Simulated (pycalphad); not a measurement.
Computed with pycalphad from the COST 507 light-alloy database (1999), at 1 atm. The database dates from 1999; later assessments differ in places, in temperatures and in the compounds included. Phase fractions are per mole of atoms. Diffusion is slow at the low end, where real alloys seldom reach equilibrium.

Problem. Give the equilibrium state of Zn-0.27Al (at.%) at 370 K.

Solution. 
```
T = 370.00 K, P = 101325 Pa, N = 1 mol of atoms
G = -15599 J/mol, H = 1873 J/mol, S = 47.22 J/(mol K)  (SER reference)
chemical potentials (J/mol): Zn -15612, Al -10719
phase             fraction      x(Zn)      x(Al)
HCP_ZN              0.9983     0.9989     0.0011
FCC_A1              0.0017     0.0174     0.9826
```

Problem. Give the equilibrium state of Zn-0.27Al (at.%) at 690 K.

Solution. 
```
T = 690.00 K, P = 101325 Pa, N = 1 mol of atoms
G = -33707 J/mol, H = 11411 J/mol, S = 65.39 J/(mol K)  (SER reference)
chemical potentials (J/mol): Zn -33685, Al -41790
phase             fraction      x(Zn)      x(Al)
HCP_ZN              0.9130     0.9977     0.0023
LIQUID              0.0870     0.9928     0.0072
```

FCC_A1 is fcc; HCP_ZN is hcp (Zn).
